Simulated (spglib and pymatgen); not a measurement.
Simulated powder pattern, Fe Kα, λ = 1.93735 Å (kinematic, ideal powder, no thermal factors, no anomalous dispersion; the 14 strongest lines at most, above 1 %, up to 2θ = 90°):

```
2θ (°)  I/Imax (%)
------  ----------
15.02           49
40.44           24
40.86           50
43.62           81
46.18           52
46.23           52
46.57          100
46.60          100
73.83           34
74.69           16
82.21           19
82.26           19
89.81           21
89.91           21
```

Q: To which candidate does the pattern belong?
(A) ScZn3, Fm-3m (No. 225), a = b = c = 6.3128 Å, α = β = γ = 90.00°
(B) Mg2Sc, C2/m (No. 12), a = 11.8338 Å, b = 3.1938 Å, c = 7.6601 Å, α = γ = 90.00°, β = 104.69°
(C) Mg5Sc, Amm2 (No. 38), a = 5.1617 Å, b = 3.2838 Å, c = 16.2533 Å, α = β = γ = 90.00°
(D) Mg3Sc, P6₃/mmc (No. 194), a = b = 6.4064 Å, c = 5.0916 Å, α = β = 90.00°, γ = 120.00°

A: B, Mg2Sc, C2/m (No. 12), a = 11.8338 Å, b = 3.1938 Å, c = 7.6601 Å, α = γ = 90.00°, β = 104.69°

Other candidates: Mg5Sc, DFT-relaxed, Materials Project mp-1185829; ScZn3, DFT-relaxed, Materials Project mp-973143; Mg3Sc, DFT-relaxed, Materials Project mp-864937.

Structure: Materials Project mp-1185777, relaxed with DFT. Worked out with spglib and pymatgen to 0.01 Å.
